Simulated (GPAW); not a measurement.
GPAW run on LuH₂ (P1, 3 atoms in the cell): self-consistent single point

Method: LDA (Perdew-Wang 92), GPAW PAW datasets LDA (gpaw-data 1.0.1) (plane waves; GPAW).

Input:

```python
from ase import Atoms
from ase.units import GPa
from gpaw import GPAW, PW

atoms = Atoms(['Lu', 'H', 'H'],
              cell=[[0.000000, 2.494595, 2.494595],
                    [2.494595, 0.000000, 2.494595],
                    [2.494595, 2.494595, 0.000000]],
              scaled_positions=[[0.033058, -0.032038, -0.006623],
                                [0.226536, 0.253991, 0.243282],
                                [0.740407, 0.778047, 0.763341]],
              pbc=True)

calc = GPAW(mode=PW(850),
            xc='LDA',
            kpts={'size': (8, 8, 8), 'gamma': True},
            occupations={'name': 'methfessel-paxton', 'width': 0.2, 'order': 0},
            nbands=-9,
            convergence={'forces': 0.001},
            symmetry={'symmorphic': False, 'tolerance': 0.0005},
            maxiter=100)

atoms.calc = calc

energy = atoms.get_potential_energy()
print('Energy (eV):', round(energy, 6))
forces = atoms.get_forces()
print('Forces (eV/Ang):')
print(forces.round(5))
stress = atoms.get_stress()
print('Stress (GPa, Voigt):', (stress / GPa).round(4))
```

Output (repeated stretches shortened):

```
Input parameters:
  convergence: {forces: 0.001}
  kpts: {gamma: True,
         size: (8, 8, 8)}
  maxiter: 100
  mode: {ecut: 850.0,
         name: pw}
  nbands: -9
  occupations: {name: methfessel-paxton,
                order: 0,
                width: 0.2}
  symmetry: {symmorphic: False,
             tolerance: 0.0005}

species:
  Lu:
    name: Lutetium
    Z: 71.0
    valence: 25
    core: 46
    charge: 0.0
    file: Lu.LDA.gz

    # Using partial waves for Lu as LCAO basis

  H:
    name: Hydrogen
    Z: 1.0
    valence: 1
    core: 0
    charge: 0.0
    file: H.LDA.gz

    # Using partial waves for H as LCAO basis

Reference energy: -396071.416991  # eV

Spin-paired calculation

Convergence criteria:
 Maximum [total energy] change in last 3 cyles: 0.0005 eV / valence electron
 Maximum integral of absolute [dens]ity change: 0.0001 electrons / valence electron
 Maximum integral of absolute [eigenst]ate change: 4e-08 eV^2 / valence electron
 Maximum change in the atomic [forces] across last 2 cycles: 0.001 eV/Ang OR
Maximum error relative to the maximum force is below inf
 Maximum number of scf [iter]ations: 100

Symmetries present (total): 1
Symmetries with fractional translations: 0
512 k-points: 8 x 8 x 8 Monkhorst-Pack grid + [1/16,1/16,1/16]
260 k-points in the irreducible part of the Brillouin zone
       k-points in crystal coordinates                weights
   0:     0.00000000    0.00000000    0.00000000          1/512
   1:     0.00000000    0.00000000    0.12500000          2/512
   2:     0.00000000    0.00000000    0.25000000          2/512
   [... 7 lines left out ...]
          ...
 259:     0.50000000    0.50000000    0.50000000          1/512

Wave functions: Plane wave expansion
  Cutoff energy: 850.000 eV
  Number of coefficients (min, max): 1718, 1807
  Pulay-stress correction: 0.000000 eV/Ang^3 (de/decut=0.000000)

Occupation numbers: Methfessel-Paxton:
  width: 0.2000  # eV
  order: 0

Eigensolver

Densities:
  Coarse grid: 24*24*24 grid
  Fine grid: 48*48*48 grid
  Total Charge: 0.000000

Density mixing:
  Method: separate
  Backend: pulay
  Linear mixing parameter: 0.05
  old densities: 5
  Damping of long wavelength oscillations: 50

Hamiltonian:
  XC and Coulomb potentials evaluated on a 48*48*48 grid
  External potential:
    NoExternalPotential

Number of atoms: 3
Number of atomic orbitals: 22
Number of bands in calculation: 22
Number of valence electrons: 27
Bands to converge: occupied

Density initialized from atomic densities
  22 bands from LCAO basis set

Atomic positions and initial magnetic moments

Positions:
   0 Lu    -0.096444    0.065945    0.002544    ( 0.0000,  0.0000,  0.0000)
   1 H      1.240495    1.172006    1.198720    ( 0.0000,  0.0000,  0.0000)
   2 H      3.845139    3.751242    3.787928    ( 0.0000,  0.0000,  0.0000)

Unit cell:
           periodic     x           y           z      points  spacing
  1. axis:    yes    0.000000    2.494595    2.494595    24     0.1200
  2. axis:    yes    2.494595    0.000000    2.494595    24     0.1200
  3. axis:    yes    2.494595    2.494595    0.000000    24     0.1200

  Lengths:   3.527890   3.527890   3.527890
  Angles:   60.000000  60.000000  60.000000

Effective grid spacing dv^(1/3) = 0.1310

     iter     time        total  log10-change:
                         energy   eigst   dens  force
iter:   1 --:--:--   -14.637115
iter:   2 --:--:--   -14.492483   -2.05  -1.35
iter:   3 --:--:--   -14.012613   -0.93  -1.38
iter:   4 --:--:--   -14.013947   -2.78  -2.01
iter:   5 --:--:--   -13.990070   -4.13  -1.99
iter:   6 --:--:--   -13.987474   -3.10  -2.01
iter:   7 --:--:--   -13.976933c  -4.23  -2.09
iter:   8 --:--:--   -14.009004   -3.97  -2.10
iter:   9 --:--:--   -13.766554   -1.64  -2.07
iter:  10 --:--:--   -13.771622   -3.10  -2.74
iter:  11 --:--:--   -13.767706c  -2.95  -2.67
iter:  12 --:--:--   -13.766276c  -3.47  -2.66
iter:  13 --:--:--   -13.767364c  -4.21  -2.73
iter:  14 --:--:--   -13.766318c  -3.36  -2.77
iter:  15 --:--:--   -13.765835c  -4.19  -2.89
iter:  16 --:--:--   -13.765837c  -4.90  -3.00
   [... 4 lines left out ...]
iter:  21 --:--:--   -13.765772c  -6.38  -3.56
iter:  22 --:--:--   -13.765786c  -6.16  -3.57
iter:  23 --:--:--   -13.765784c  -7.29  -3.82
iter:  24 --:--:--   -13.765764c  -6.20  -3.90
iter:  25 --:--:--   -13.765749c  -6.27  -3.99
iter:  26 --:--:--   -13.765744c  -6.76  -4.23c
iter:  27 --:--:--   -13.765744c  -8.28c -4.29c
iter:  28 --:--:--   -13.765743c  -7.18  -4.31c
iter:  29 --:--:--   -13.765743c  -7.96c -4.54c -2.65
iter:  30 --:--:--   -13.765742c  -7.43c -4.57c -2.18
iter:  31 --:--:--   -13.765742c  -8.37c -4.93c -2.88
iter:  32 --:--:--   -13.765742c  -9.16c -4.98c -3.08c

Converged after 32 iterations.

Dipole moment: (2.501064, -1.680257, -0.059500) |e|*Ang

Energy contributions relative to reference atoms: (reference = -396071.416991)

Kinetic:         +2.023511
Potential:       -2.268599
External:        +0.000000
XC:             -13.401442
Entropy (-ST):   -0.016565
Local:           -0.110930
SIC:             +0.000000
--------------------------
Free energy:    -13.774025
Extrapolated:   -13.765742

Showing only first 2 kpts
 Kpt  Band  Eigenvalues  Occupancy
  0    11      3.36630    2.00000
  0    12      7.35611    2.00000
  0    13      9.44944    0.00000
  0    14      9.55136    0.00000

  1    11      3.36612    2.00000
  1    12      6.39402    2.00000
  1    13      9.56108    0.00000
  1    14      9.67632    0.00000

Fermi level: 8.15584

No gap
No difference between direct/indirect transitions
Energy (eV): -13.765742

Forces in eV/Ang:
  0 Lu    0.88817   -0.55390   -0.00616
  1 H    -0.15085    0.50857    0.11862
  2 H    -0.73482    0.04384   -0.11247

Stress tensor:
     0.022389    -0.002289    -0.010057
    -0.002289     0.019326    -0.013292
    -0.010057    -0.013292     0.016823
Stress (GPa, Voigt): [ 3.5871  3.0964  2.6954 -2.1296 -1.6112 -0.3668]
```

The run converged in 32 iterations. GPAW prints stress with tension positive.

The starting cell comes from a database of computed structures (which also holds hypothetical and non-ambient phases and stackings), without a prior relaxation at this level. Its atoms were displaced at random from the sites of space group no. 225. Spin-orbit coupling is off. With a pressure of about -3 GPa the cell is away from its equilibrium volume at this level. Forces in this geometry exceed 1 eV/Å.

Cost on one core of a shared machine: roughly 5 min.
